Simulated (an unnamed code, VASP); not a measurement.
## Cross-check of GeN between VASP and the unnamed code

Aim: how closely do two programs agree when they are given the same cell, functional and k mesh? The cell is generated by rule, not measured, and may not be a known phase. Of the first pair: The two relaxations start from unlike cells of this crystal (the structure described is the unnamed code's start), so only their ends are compared.

Main program and level: unnamed code; plane waves, with VASP 6.6.1 beside it; PBEsol.

## (1) Starting point

Symmetry: F-43m, No. 216, cubic system. Conventional cell: a = 5.218 Å, b = 5.218 Å, c = 5.218 Å, α = 90.00°, β = 90.00°, γ = 90.00°. Ge has 4 N at 2.26 Å nearest. Nearest to N lie 4 Ge at 2.26 Å. Farther neighbours and most contacts between anions are not listed.

As a file:

```cif
data_structure
_symmetry_space_group_name_H-M 'F-43m'
_symmetry_Int_Tables_number 216
_cell_length_a 5.2185
_cell_length_b 5.2185
_cell_length_c 5.2185
_cell_angle_alpha 90.000
_cell_angle_beta 90.000
_cell_angle_gamma 90.000
_cell_volume 142.11
loop_
_atom_site_label
_atom_site_type_symbol
_atom_site_symmetry_multiplicity
_atom_site_Wyckoff_symbol
_atom_site_fract_x
_atom_site_fract_y
_atom_site_fract_z
_atom_site_occupancy
Ge1 Ge 4 a 0.00000 0.00000 0.00000 1
N1 N 4 c 0.25000 0.25000 0.25000 1
```

## (2) VASP: relaxation of cell and atoms, PBEsol, pair 1

The relaxed volume is the usual yardstick between codes: in a stiff, nearly cubic crystal its relative difference is about their pressure difference at one cell divided by the bulk modulus.

Lines of VASP's logs that name or quote its potential files are left out.

File INCAR:

```
SYSTEM = GeN
PREC = Accurate
ENCUT = 600
EDIFF = 1E-07
NELM = 120
ISMEAR = 0
SIGMA = 0.1
LREAL = .FALSE.
ALGO = Normal
GGA = PS
NBANDS = 15
LORBIT = 11
LWAVE = .FALSE.
LCHARG = .FALSE.
ISIF = 3
IBRION = 2
NSW = 80
EDIFFG = -0.005
LASPH = .TRUE.
GGA_COMPAT = .FALSE.
NELMIN = 4
```

File POSCAR:

```
GeN
1.0
    0.0000000000      2.3485958892      2.3485958892
    2.3485958892      0.0000000000      2.3485958892
    2.3485958892      2.3485958892      0.0000000000
Ge N
1 1
Direct
    0.0000000000      0.0000000000      0.0000000000
    0.7500000000      0.7500000000      0.7500000000
```

File KPOINTS:

```
Automatic mesh
0
Gamma
6 6 6
0 0 0
```

Potentials, in the order of the species: Ge_d and N (PBE family, release 64).

Started as:

```console
$ mpirun -np 1 vasp_std
```

Numbers of over 12 decimals in the logs are rounded to 6 here.

Output:

```text
[banner, memory and clock lines left out]
running    1 mpi-ranks, on    1 nodes
 distrk:  each k-point on    1 cores,    1 groups
 distr:  one band on    1 cores,    1 groups

 POSCAR found type information on POSCAR GeN
 POSCAR found :  2 types and       2 ions
|                                                                             |
|               ----> ADVICE to this user running VASP <----                  |
|                                                                             |
|     You enforced a specific xc type in the INCAR file but a different       |
|     [... a line on the potential file left out ...]
|     I HOPE YOU KNOW WHAT YOU ARE DOING!                                     |
|                                                                             |

 LDA part: xc-table for (Slater+PW92), standard interpolation
 POSCAR, INCAR and KPOINTS ok, starting setup
 FFT: planning ... GRIDC
 FFT: planning ... GRID_SOFT
 FFT: planning ... GRID
 WAVECAR not read
 entering main loop
       N       E                     dE             d eps       ncg     rms          rms(c)
DAV:   1     0.120335130581E+03    0.12034E+03   -0.10635E+04   540   0.350E+03
DAV:   2    -0.610383451341E+00   -0.12095E+03   -0.11535E+03   522   0.567E+02
DAV:   3    -0.136228563638E+02   -0.13012E+02   -0.12755E+02   550   0.115E+02
DAV:   4    -0.138771617455E+02   -0.25431E+00   -0.25421E+00   557   0.179E+01
DAV:   5    -0.138805135260E+02   -0.33518E-02   -0.33517E-02   627   0.224E+00    0.694E+00
DAV:   6    -0.126191125384E+02    0.12614E+01   -0.58195E+00   712   0.267E+01    0.311E+00
DAV:   7    -0.125640770588E+02    0.55035E-01   -0.30239E-01   554   0.525E+00    0.158E+00
DAV:   8    -0.125517489235E+02    0.12328E-01   -0.71203E-02   571   0.244E+00    0.480E-01
DAV:   9    -0.125486426931E+02    0.31062E-02   -0.11598E-02   727   0.121E+00    0.130E-01
DAV:  10    -0.125487328188E+02   -0.90126E-04   -0.55700E-04   515   0.199E-01    0.320E-02
DAV:  11    -0.125487239380E+02    0.88808E-05   -0.31496E-05   768   0.679E-02    0.817E-03
DAV:  12    -0.125487239274E+02    0.10564E-07   -0.40723E-06   648   0.247E-02    0.160E-03
DAV:  13    -0.125487240005E+02   -0.73025E-07   -0.99543E-08   473   0.351E-03
   1 F= -.12548724E+02 E0= -.12543790E+02  d E =-.125487E+02
 curvature:   0.00 expect dE= 0.000E+00 dE for cont linesearch  0.000E+00
 trial: gam= 0.00000 g(F)=  0.137E-45 g(S)=  0.837E-05 ort = 0.000E+00 (trialstep = 0.100E+01)
 search vector abs. value=  0.837E-05
 bond charge predicted
       N       E                     dE             d eps       ncg     rms          rms(c)
DAV:   1    -0.125488216319E+02   -0.97704E-04   -0.13868E-03   613   0.883E-01    0.606E-02
DAV:   2    -0.125487463756E+02    0.75256E-04   -0.10505E-04   592   0.243E-01    0.287E-02
DAV:   3    -0.125487243619E+02    0.22014E-04   -0.25400E-05   599   0.140E-01    0.812E-03
DAV:   4    -0.125487221277E+02    0.22342E-05   -0.20957E-06   586   0.155E-02    0.291E-03
DAV:   5    -0.125487220285E+02    0.99248E-07   -0.51552E-07   487   0.171E-02
   2 F= -.12548722E+02 E0= -.12543811E+02  d E =0.197198E-05
 trial-energy change:    0.000002  1 .order   -0.000004   -0.000008    0.000000
 step:   0.9465(harm=  0.9465)  dis= 0.00000  next Energy=   -12.548728 (dE=-0.396E-05)
 reached required accuracy - stopping structural energy minimisation
```

OUTCAR, selected parts (step 2):

```text
ion  position               nearest neighbor table
   1  0.000  0.000  0.000-   2 2.03   2 2.03   2 2.03   2 2.03
   2  0.750  0.750  0.750-   1 2.03   1 2.03   1 2.03   1 2.03

  LATTYP: Found a face centered cubic cell.
 ALAT       =     4.6971917784

 Subroutine GETGRP returns: Found 24 space group operations
 (whereof 24 operations were pure point group operations)

The static configuration has the point symmetry T_d .

 Found     16 irreducible k-points:

   k-points           NKPTS =     16   k-points in BZ     NKDIM =     16   number of bands    NBANDS=     15

   dimension x,y,z NGX =    28 NGY =   28 NGZ =   28
   dimension x,y,z NGXF=    56 NGYF=   56 NGZF=   56

   ENCUT  =  600.0 eV  44.10 Ry    6.64 a.u.   6.63  6.63  6.63*2*pi/ulx,y,z

   NELECT =      19.0000    total number of electrons

 k-points in reciprocal lattice and weights: Automatic mesh
   0.00000000  0.00000000  0.00000000       0.005
   0.16666667  0.00000000  0.00000000       0.037
   0.33333333  0.00000000  0.00000000       0.037
   0.50000000  0.00000000  0.00000000       0.019
   0.16666667  0.16666667  0.00000000       0.028
   0.33333333  0.16666667  0.00000000       0.111
   0.50000000  0.16666667  0.00000000       0.111
  -0.33333333  0.16666667  0.00000000       0.111
  -0.16666667  0.16666667  0.00000000       0.056
[...]
-0.33333333  0.33333333  0.16666667       0.111
  -0.33333333  0.50000000  0.16666667       0.056

 average (electrostatic) potential at core
       1 -72.7987       2 -62.9515

 E-fermi :   7.6992

 k-point     1 :       0.0000    0.0000    0.0000
  band No.  band energies     occupation
    ...
      6     -11.2561      2.00000
      7       3.7764      2.00000
      8       3.7764      2.00000
      9       3.7764      2.00000
     10       3.9382      2.00000
     11      11.7279      0.00000
     12      11.7279      0.00000
     13      11.7279      0.00000
     14      17.9493      0.00000
     15      21.5194      0.00000

 k-point     2 :       0.1667    0.0000    0.0000
  band No.  band energies     occupation
    ...
      6     -10.8667      2.00000
      7       1.0112      2.00000
      8       3.5180      2.00000
      9       3.5180      2.00000
     10       5.8865      2.00000
     11      11.0849      0.00000
     12      12.1039      0.00000
     13      12.1039      0.00000
     14      19.0146      0.00000
     15      19.4704      0.00000

 k-point     3 :       0.3333    0.0000    0.0000
  band No.  band energies     occupation
    ...
      6      -9.8632      2.00000
      7      -1.8261      2.00000
      8       3.0782      2.00000
      9       3.0782      2.00000
     10       6.4006      2.00000
     11      11.4050      0.00000
     12      12.3760      0.00000
     13      12.3760      0.00000
     14      18.0225      0.00000
     15      19.8228      0.00000

  Total        0.0006086      0.0006086      0.0006086      0.0000000      0.0000000     -0.0000000
  in kB        0.0376627      0.0376627      0.0376627      0.0000000      0.0000000     -0.0000000
  external PRESSURE =       0.0376627 kB  Pullay stress =       0.0000000 kB

  energy-cutoff  :      600.00
  volume of cell :       25.89
      direct lattice vectors                 reciprocal lattice vectors
     0.000000000  2.347986528  2.347986528    -0.212948411  0.212948411  0.212948411
     2.347986528  0.000000000  2.347986528     0.212948411 -0.212948411  0.212948411
     2.347986528  2.347986528  0.000000000     0.212948411  0.212948411 -0.212948411

 POSITION                                       TOTAL-FORCE (eV/Angst)
 -----------------------------------------------------------------------------------
      0.00000      0.00000      0.00000        -0.000000     -0.000000     -0.000000
      3.52198      3.52198      3.52198         0.000000      0.000000      0.000000
 -----------------------------------------------------------------------------------
    total drift:                                0.000001      0.000001      0.000001

  FREE ENERGIE OF THE ION-ELECTRON SYSTEM (eV)
  ---------------------------------------------------
  free  energy   TOTEN  =       -12.5487220285 eV

  energy  without entropy=      -12.5388991663  energy(sigma->0) =      -12.54381060

 reached required accuracy - stopping structural energy minimisation

 total charge
# of ion       s       p       d       tot
------------------------------------------
    1        1.115   1.045  10.160  12.320
    2        1.323   2.304   0.000   3.626
--------------------------------------------------
tot          2.438   3.348  10.160  15.946

[... 3 further parts left out ...]
```

CONTCAR:

```
GeN
   1.00000000000000
     0.0000000000000000    2.3479865276344776    2.3479865276344776
     2.3479865276344776    0.0000000000000000    2.3479865276344776
     2.3479865276344776    2.3479865276344776    0.0000000000000000
  Ge              N
     1     1
Direct
     0.0000000000000000    0.0000000000000000    0.0000000000000000
     0.7500000000000000    0.7500000000000000    0.7500000000000000
```

## (3) the unnamed code: relaxation of cell and atoms, PBEsol, pair 1

The unnamed code runs on its default PAW (the set named soft_2) files.

Its own start cell and the same functional, mesh and smearing now go to the unnamed code, which takes its cutoff from its data sets.

File input.yaml:

```yaml
crystal:
  lattice:
    - [0.0, 2.60924, 2.60924]
    - [2.60924, 0.0, 2.60924]
    - [2.60924, 2.60924, 0.0]
  atoms:
    - { symbol: Ge, position: [0.0, 0.0, 0.0] }
    - { symbol: "N", position: [0.75, 0.75, 0.75] }
kpoints:
  mp_grid: { grid: [6, 6, 6] }
hamiltonian:
  xc: pbesol
scf:
  occupations: { method: gaussian, width: 0.1 }
output:
  forces: true
  stress: true
  eigenvalues: true
relax:
  adjacent_minimum: "off"
  f_tol: 0.05
  max_steps: 80
  cell: { stress_tol: 0.5 }
```

Started as:

```console
$ dft run input.yaml --threads 4 --pin off --max-ram 8192MiB --backend cpu --events-out ev --progress --plain --runs-dir out
```

Output:

```text
The last accepted step is kept in <dir> (removed where the run ends without a failure and the disk answers)
Engine: dft, aarch64-unknown-linux-gnu
Pseudopotentials: kind: paw
Pseudopotential: Ge, paw, valence charge 14, recommended cutoff 420 eV (normal), Ge.paw
Pseudopotential: N, paw, valence charge 5, recommended cutoff 420 eV (normal), N.paw
Functional definition: PBEsol
  exchange = pbesol_x
  correlation = pbesol_c
Crystal: 2 atoms, lattice volume = 35.528 Å³
Basis set: ecut = 420 eV, 725 PW (Γ), exchange–correlation on 50×50×50 points (8 copies of the dense FFT grid, shifted against one another)
Bands: 14, of which v1, the nominal top of the filled ones, is band 10 counted from 1 (9 counted from 0)
Symmetry: 24 space group operations
Space group: F-43m (ITA 216), of the structure as read, at distance tolerance 3.3e-5 Å
k-points: 16 of 216 (time reversal used)
Non-local potential: Ge, projectors of the file, l = 0: 2, l = 1: 2, l = 2: 3, l = 3: 1
Non-local potential: N, projectors of the file, l = 0: 2, l = 1: 2, l = 2: 1
PAW form: soft (Blöchl's): semilocal exchange-correlation on the pseudo side does not see the compensation charge
PAW frozen core: Ge, regenerated for the run's functional, and the local potential with it (the file was generated under x = pbe(κ = 0.804, μ = 0.219515), c = pbe(β = 0.066725))
PAW frozen core: N, regenerated for the run's functional, and the local potential with it (the file was generated under x = pbe(κ = 0.804, μ = 0.219515), c = pbe(β = 0.066725))
PAW one-centre angular grid: Ge, 590 points (default); XC on 64 Gauss nodes
PAW one-centre angular grid: N, 110 points (default); XC on 64 Gauss nodes
Initial density: superposition of atomic densities (neutral atoms: chi_scale 0, normalization atom), corrected by the library's trained network
Initial wavefunctions: pseudopotential atomic-orbital guess
Functional: x = pbesol(κ = 0.804, μ = 0.123457), c = pbesol(β = 0.046)
SCF iter   1: F=—  HF=-4630.355265 eV  |F-HF|=—  |Δ(HF+E_count)|=         —  Δρ=9.48e-3  dr2=3.38e-2  ethr=1.77e-3  ⟨swp⟩=5.2  Hψ=1186  notcnv=0
preconditioner: auto → LDOS  [insulator: Δε(μ)=0.206 eV  Ē_g=21.025 eV  σ=0.100 eV  W_gap=0.85  n_scr=14 (ndim 8)  ℏωp=27.2 eV  f_vac=0.030  D(μ)=0.90/eV (n_scr^D=8)  ε∞_Penn≈2.7  β→1.0]
SCF iter   2: F=—  HF=-4630.348530 eV  |F-HF|=—  |Δ(HF+E_count)|=   6.73e-3  Δρ=1.74e-3  dr2=5.92e-4  ethr=1.78e-4  ⟨swp⟩=2.9  Hψ=541  notcnv=0  defer=1
preconditioner: auto → none  [insulator: Δε(μ)=0.291 eV  Ē_g=21.102 eV  σ=0.100 eV  W_gap=0.91  n_scr=14 (ndim 8)  ℏωp=27.2 eV  f_vac=0.030  D(μ)=0.80/eV (n_scr^D=0)  ε∞_Penn≈2.7  β→0.5]
SCF iter   3: F=—  HF=-4630.348296 eV  |F-HF|=—  |Δ(HF+E_count)|=   2.34e-4  Δρ=1.81e-3  dr2=1.30e-3  ethr=3.11e-6  ⟨swp⟩=2.0  Hψ=372  notcnv=0  defer=1
SCF iter   4: F=—  HF=-4630.347909 eV  |F-HF|=—  |Δ(HF+E_count)|=   3.87e-4  Δρ=2.79e-4  dr2=1.64e-5  ethr=3.11e-6  ⟨swp⟩=2.0  Hψ=372  notcnv=0  defer=1
SCF iter   5: F=—  HF=-4630.347922 eV  |F-HF|=—  |Δ(HF+E_count)|=   1.29e-5  Δρ=3.98e-5  dr2=7.38e-7  ethr=8.66e-8  ⟨swp⟩=1.9  Hψ=254  notcnv=0  defer=1
SCF iter   6: F=-4630.347922 eV  HF=-4630.347922 eV  |F-HF|=7.19e-11  |Δ(HF+E_count)|=   1.35e-7  Δρ=3.34e-6  dr2=2.29e-9  ethr=5.26e-10  ⟨swp⟩=5.6  Hψ=942  notcnv=0
SCF 1 converged in 6 iterations: F = -4630.347922 eV  dr2 = 2.29e-9
  greatest PAW one-centre occupation: 0.998 electrons in one spin orbital (limit 2), on the Ge atom at site 0 (counted from 0), in its partial waves of l = 2
relax step   1: F+E_penalty+E_count = -4630.34792209 eV  Δ(F+E_penalty+E_count) = +0.000e0 eV  max|allowed force component| = 7.587e-16 eV/Å  Δτ_max = 0.0000 Å  P = -18.088 GPa  Ω = 35.528 Å³  (6 SCF iters, dr2 threshold 1.00e-7 eV, accepted)
[...]
relax step   2: F+E_penalty+E_count = -4630.81588277 eV  Δ(F+E_penalty+E_count) = -4.680e-1 eV  max|allowed force component| = 5.181e-16 eV/Å  Δτ_max = 0.0000 Å  P = -10.243 GPa  Ω = 30.581 Å³  energy of the carried Pulay correction = +9.339e-3 eV  (6 SCF iters, dr2 threshold 2.00e-7 eV, accepted)
[...]
relax step   3: F+E_penalty+E_count = -4630.97677345 eV  Δ(F+E_penalty+E_count) = -1.609e-1 eV  max|allowed force component| = 3.238e-16 eV/Å  Δτ_max = 0.0000 Å  P = -0.542 GPa  Ω = 26.116 Å³  energy of the carried Pulay correction = +1.906e-2 eV  (6 SCF iters, dr2 threshold 2.00e-7 eV, accepted)
[...]
relax step   4: F+E_penalty+E_count = -4630.97733449 eV  Δ(F+E_penalty+E_count) = -5.610e-4 eV  max|allowed force component| = 2.313e-16 eV/Å  Δτ_max = 0.0000 Å  P = +0.458 GPa  Ω = 25.905 Å³  energy of the carried Pulay correction = +1.956e-2 eV  (6 SCF iters, dr2 threshold 2.00e-7 eV, accepted)
[...]
relax step   5: F+E_penalty+E_count = -4630.97142045 eV  Δ(F+E_penalty+E_count) = +5.914e-3 eV  max|allowed force component| = 2.683e-16 eV/Å  Δτ_max = 0.0000 Å  P = +0.102 GPa  Ω = 25.905 Å³  stress off target by 1.02e-1 GPa  SCF on the basis re-selected at this cell (its energy is not comparable with the rows above)  (6 SCF iters)
basis re-selected at this cell: Δ(F+E_penalty+E_count) = +5.914e-3 eV, ΔP = -0.356 GPa vs the last step (what re-selecting the basis moved, of the pressure what is left beyond the Pulay correction that the steps carried, after the strain that the cell walked since its last selection, with what the two solves' SCF thresholds leave and, on support functions, any second-order correction that the steps lacked; it is no measure of the basis error at this ecutwfc). The dense FFT grid was sized anew with the basis: this SCF ran on 24×24×24 points, the steps before it on 25×25×25, so part of this shift can come from that change (see relax.cell in the input reference). [rest of the remark cut]
SCF converged after 6 iterations
Free energy (F): -4630.971420 eV
Harris-Foulkes:  -4630.971420 eV  (|F-HF|=1.82e-12)
Internal energy: -4630.961519 eV  (E = F + TS)
E sigma→0 (E₀):  -4630.966470 eV
Entropy (-TS):   -0.009901 eV (-4.951 meV/atom)
Fermi energy:    11.645716 eV
--- Per-component energies (eV) ---
  E_band       = -117.048044
  E_kinetic    = 238.873581
  E_local      = -2404.373694  (includes V_loc(G=0)·N_el)
  E_nonlocal   = 467.598663
  E_hartree    = 1026.593472
  E_xc         = -133.818131
  E_vxc        = -139.906349  (∫ρ·V_xc dr)
  E_paw        = -2101.499658  (= ΣΔE_a)
  E_vpaw       = -332.427447  (= ΣTr[D̂ρ^β])
  E_aug_tail   = 0.000251  (compensation charges beyond the density's cutoff)
  E_ewald      = -1725.282039
  E_core_change = 0.946035  (= ΣΔE_core)
  E_smearing   = -0.009901  (= −TS)
  E_closure    = 0.000000  (closes the sum)
  Σ components = -4630.971420   (vs F -4630.971420, Δ=0.00e0)
--- Forces (eV/Å), atoms counted from 1 ---
  atom   1  Ge     0.00000000    -0.00000000     0.00000000
  atom   2  N     -0.00000000     0.00000000     0.00000000
  max |Σ_I F_I| component: 1.85e-16 eV/Å
--- Stress (GPa, compression-positive) ---
        0.102126      -0.000000      -0.000000
       -0.000000       0.102126      -0.000000
       -0.000000      -0.000000       0.102126
  P = ⅓ Tr σ = 0.1021 GPa (1.021 kbar)
--- Band table (eV; the first three rows and the last of 16) ---
  k-point 0: bands = [... 6 lower, 7.7347, 7.7347, 7.7347, 7.8775, 15.6840, 15.6840, 15.6840, 21.8940]
  k-point 1: bands = [... 6 lower, 4.9662, 7.4769, 7.4769, 9.8319, 15.0392, 16.0581, 16.0581, 22.9542]
  k-point 2: bands = [... 6 lower, 2.1337, 7.0381, 7.0381, 10.3463, 15.3555, 16.3270, 16.3270, 21.9629]
  k-point 15: bands = [... 6 lower, 1.1521, 4.6229, 4.6850, 12.4377, 13.4281, 17.1516, 18.4987, 19.8748]
--- Relaxed structure (4 steps of the walk, 4 accepted, 1 SCFs on fresh bases) ---
  F+E_penalty+E_count = -4630.97142045 eV   max|allowed force component| = 2.683e-16 eV/Å   (the final SCF, on the basis selected at the relaxed cell)
  cell:  # Å, volume = 25.9055 Å³
    - [0, 2.348481, 2.348481]
    - [2.348481, 0, 2.348481]
    - [2.348481, 2.348481, 0]
  atoms:
    - { symbol: Ge, position: [0, 0, 0] }
    - { symbol: N, position: [0.750000, 0.750000, 0.75] }
```

Elapsed: 1.6 s, on 4 threads of Arm Neoverse V2, shared host; peak memory 0.3 GiB.

In the SCF lines HF is the Harris–Foulkes energy and dr2 the Hartree energy of the density residual, in eV; the loop may stop once dr2 is under the threshold and the program's other checks hold. Hψ counts applications of the Hamiltonian.

## (4) Differences

Known differences besides the potentials themselves: the cutoff is 420 eV in the unnamed code and 600 eV in VASP; the unnamed code makes its cores anew for this functional, VASP keeps those of its PBE data sets; the unnamed code adds a Pulay correction to the stress that steers its cell, VASP none. Total energies have different zeros and are not compared.

Both answers:

```
                                         quantity  unnamed  VASP  difference
                                      volume (Å³)   25.91  25.89     +0.06 %
edge a after relaxation, in the typed setting (Å)   3.321  3.321     +0.02 %
```

[end of part 1 of 2]

[Lines on the potential files, build, host, timing and source positions are cut from VASP's logs without a mark.]

[Logs are printed without paths, hosts, clocks, repeated set-up lines and the standing remarks that a program may print on its own settings, such as how far it seeks lower states.]

[Hosts, paths, dates, database ids (printed as entryN), source tags and the programs' standing remarks are cut or masked in the printed files.]

[VASP runs that did not converge can be left out without a line of their own.]
